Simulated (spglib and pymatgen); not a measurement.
Given:

```yaml
crystal:
  lattice:
    - [0.00000, 4.23742, 4.23742]
    - [4.23742, 0.00000, 4.23742]
    - [4.23742, 4.23742, 0.00000]
  atoms:
    - { symbol: Ba, position: [0.25000, 0.25000, 0.25000] }
    - { symbol: Ba, position: [0.75000, 0.75000, 0.75000] }
    - { symbol: Cd, position: [0.50000, 0.50000, 0.50000] }
    - { symbol: Mo, position: [0.00000, 0.00000, 0.00000] }
    - { symbol: O, position: [0.76995, 0.23005, 0.23005] }
    - { symbol: O, position: [0.23005, 0.76995, 0.76995] }
    - { symbol: O, position: [0.23005, 0.76995, 0.23005] }
    - { symbol: O, position: [0.76995, 0.23005, 0.76995] }
    - { symbol: O, position: [0.23005, 0.23005, 0.76995] }
    - { symbol: O, position: [0.76995, 0.76995, 0.23005] }
```

### Question
Determine the space group and list the independent atoms.

### Answer
Cubic, point group m-3m, Pearson symbol cF40; the primitive cell holds 10 atoms. Sites, in one of the equivalent choices of origin:

Space group Fm-3m (No. 225); a = 8.475 Å, b = 8.475 Å, c = 8.475 Å, α = 90.00°, β = 90.00°, γ = 90.00°

```json
[
 {"atom": "Ba", "site": "8c", "symmetry": "-43m", "x": "0.2500", "y": "0.2500", "z": "0.2500"},
 {"atom": "Cd", "site": "4b", "symmetry": "m-3m", "x": "0.5000", "y": "0.5000", "z": "0.5000"},
 {"atom": "Mo", "site": "4a", "symmetry": "m-3m", "x": "0.0000", "y": "0.0000", "z": "0.0000"},
 {"atom": "O", "site": "24e", "symmetry": "4m.m", "x": "0.0000", "y": "0.0000", "z": "0.2300"}
]
```

Structure: Materials Project mp-1207118, relaxed with DFT. Analysis: spglib and pymatgen, 0.01 Å.
